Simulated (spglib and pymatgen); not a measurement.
Here is the system:

```
NaTb(SiO3)2
1.0
    5.40338     0.00000     0.00000
    0.00000    13.70046     0.00000
   -2.57539     0.00000     7.13091
Na Tb Si O
4 4 8 24
Direct
  0.13880   0.72970   0.04640
  0.86120   0.27030   0.95360
  0.86120   0.22970   0.45360
  0.13880   0.77030   0.54640
  0.98210   0.99410   0.24810
  0.01790   0.00590   0.75190
  0.01790   0.49410   0.25190
  0.98210   0.50590   0.74810
  0.57030   0.85970   0.35620
  0.42970   0.14030   0.64380
  0.42970   0.35970   0.14380
  0.57030   0.64030   0.85620
  0.58140   0.63780   0.43210
  0.41860   0.36220   0.56790
  0.41860   0.13780   0.06790
  0.58140   0.86220   0.93210
  0.68650   0.74910   0.41980
  0.31350   0.25090   0.58020
  0.31350   0.24910   0.08020
  0.68650   0.75090   0.91980
  0.61330   0.87780   0.15400
  0.38670   0.12220   0.84600
  0.38670   0.37780   0.34600
  0.61330   0.62220   0.65400
  0.78520   0.93450   0.48410
  0.21480   0.06550   0.51590
  0.21480   0.43450   0.01590
  0.78520   0.56550   0.98410
  0.26550   0.86410   0.33110
  0.73450   0.13590   0.66890
  0.73450   0.36410   0.16890
  0.26550   0.63590   0.83110
  0.79770   0.56160   0.41700
  0.20230   0.43840   0.58300
  0.20230   0.06160   0.08300
  0.79770   0.93840   0.91700
  0.28390   0.62540   0.30100
  0.71610   0.37460   0.69900
  0.71610   0.12540   0.19900
  0.28390   0.87460   0.80100
```

Question: Reduce this cell to its standard setting and name the space group.

Answer: Monoclinic, point group 2/m, Pearson symbol mP40; the primitive cell holds 40 atoms. Sites, in one of the equivalent choices of origin:

Space group P2₁/c (No. 14); a = 5.403 Å, b = 13.700 Å, c = 7.582 Å, α = γ = 90.00°, β = 109.86°

| atom | site | symmetry | x | y | z |
|---|---|---|---|---|---|
| Na | 4e | 1 | 0.1388 | 0.7297 | 0.0464 |
| Tb | 4e | 1 | 0.0179 | 0.4941 | 0.2519 |
| Si | 4e | 1 | 0.4297 | 0.3597 | 0.1438 |
| Si | 4e | 1 | 0.4186 | 0.1378 | 0.0679 |
| O | 4e | 1 | 0.3135 | 0.2491 | 0.0802 |
| O | 4e | 1 | 0.3867 | 0.3778 | 0.3460 |
| O | 4e | 1 | 0.2148 | 0.4345 | 0.0159 |
| O | 4e | 1 | 0.7345 | 0.3641 | 0.1689 |
| O | 4e | 1 | 0.2023 | 0.0616 | 0.0830 |
| O | 4e | 1 | 0.7161 | 0.1254 | 0.1990 |

Structure: Materials Project mp-1198731, relaxed with DFT. Analysis: spglib and pymatgen, 0.01 Å.
